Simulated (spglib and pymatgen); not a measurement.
# PrMnNi₄ in P-6m2

```cif
data_MnNi4Pr
_chemical_formula_sum 'Pr1 Mn1 Ni4'
_space_group_name_H-M_alt 'P-6m2'
_space_group_IT_number 187
_space_group_name_Hall 'P -6 2'
_cell_length_a 5.04465
_cell_length_b 5.04465
_cell_length_c 3.97787
_cell_angle_alpha 90.000
_cell_angle_beta 90.000
_cell_angle_gamma 120.000
loop_
_atom_site_label
_atom_site_type_symbol
_atom_site_symmetry_multiplicity
_atom_site_Wyckoff_symbol
_atom_site_fract_x
_atom_site_fract_y
_atom_site_fract_z
_atom_site_occupancy
Pr1 Pr 1 a 0.00000 0.00000 0.00000 1
Mn1 Mn 1 c 0.33333 0.66667 0.00000 1
Ni1 Ni 1 e 0.66667 0.33333 0.00000 1
Ni2 Ni 3 k 0.50161 0.00321 0.50000 1
```

**Question.** Decompose the zone-centre vibrations into irreducible representations and say which are IR or Raman active.

**Answer.** Point group -6m2, 6 atoms in the primitive cell, 18 modes. Γ = A1' + A2' + 5E' + 4A2'' + E''. Acoustic: E' + A2''. IR active: 4E' + 3A2''. Raman active: A1' + 4E' + E''. Silent: A2'. (Labels as in phonopy's character tables, standard setting.)

Coordinates from mp-1219805 of the Materials Project (computed, not measured). By spglib and pymatgen, symprec 0.01 Å.
